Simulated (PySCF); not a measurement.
Gas-phase reaction: InCl₃.NH₃ + H₂ = InHCl₂ + HCl + NH₃

Method: PySCF energies plus ideal-gas RRHO corrections (1 bar). † marks an energy on the PBE0/def2-TZVP geometry and frequencies; other levels use their own. MP2 freezes the core. All species are closed-shell singlets. In: scalar-relativistic def2 core potential, no spin-orbit coupling. Adducts (InCl₃.NH₃) have no counterpoise correction, and HF, PBE, BLYP, B3LYP and PBE0 lack dispersion. InCl₃.NH₃, InHCl₂: computed as isolated molecules; such fragments, hydroxides, amides, oligomers or adducts are transient or little studied in the gas. MP2 isn't extrapolated to the basis-set limit; its ΔH°(298 K) is 232.3 kJ in def2-SVP and 211.7 kJ in def2-TZVPP. The harmonic model lacks anharmonicity and excited electronic states, which grow with temperature; levels with a mode under 35 cm⁻¹ are left out. Soft modes under 120 cm⁻¹ make the harmonic entropy rough for InCl₃.NH₃, InHCl₂.

| level | ΔE electronic, kJ | ΔH°(298 K), kJ | ΔS°(298 K), J/K | ΔG°(800 K), kJ |
|---|---|---|---|---|
| BLYP/def2-TZVP† | 174 | 167 | 154 | 49 |
| MP2/def2-SVP† | 240 | 232 | 154 | 115 |
| PBE/def2-SVP | 215 | 207 | 154 | 90 |
| PBE0/def2-QZVP† | 190 | 182 | 154 | 65 |
| r2SCAN/def2-TZVP† | 213 | 205 | 154 | 88 |
| LDA/def2-TZVP† | 212 | 204 | 154 | 86 |
| ωB97M-V/def2-TZVP† | 211 | 203 | 154 | 86 |
ΔH° is lowest at BLYP/def2-TZVP† and highest at MP2/def2-SVP†. No reference value is set beside these.
